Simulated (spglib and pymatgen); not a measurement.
**LuGaAg: one structure**

Data:

```xyz
6
Lattice="5.2170 -2.2649 0.0000 5.2170 2.2649 0.0000 -4.6769 0.0000 5.2206" Properties=species:S:1:pos:R:3 pbc="T T T"
Lu     1.5104     0.0000     3.7035
Lu     4.2467     0.0000     1.5170
Ga     1.1195     0.0000     0.6116
Ga     4.6377     0.0000     4.6090
Ag     7.3260     0.0000     1.4542
Ag    -1.5688     0.0000     3.7664
```

### Question
Find the space group, the conventional cell and the occupied Wyckoff positions.

### Answer
Monoclinic, point group 2/m, Pearson symbol mS12; the primitive cell holds 6 atoms. Sites, in one of the equivalent choices of origin:

Space group C2/m (No. 12); a = 10.434 Å, b = 4.530 Å, c = 7.009 Å, α = γ = 90.00°, β = 131.86°

| atom | site | symmetry | x | y | z |
|---|---|---|---|---|---|
| Lu | 4i | m | 0.0373 | 0.5000 | 0.2906 |
| Ga | 4i | m | 0.1598 | 0.0000 | 0.1172 |
| Ag | 4i | m | 0.1730 | 0.0000 | 0.7214 |

The structure is the DFT-relaxed one (GGA, GGA+U or r2SCAN) of Materials Project entry mp-1222321. Analysis: spglib and pymatgen, 0.01 Å.
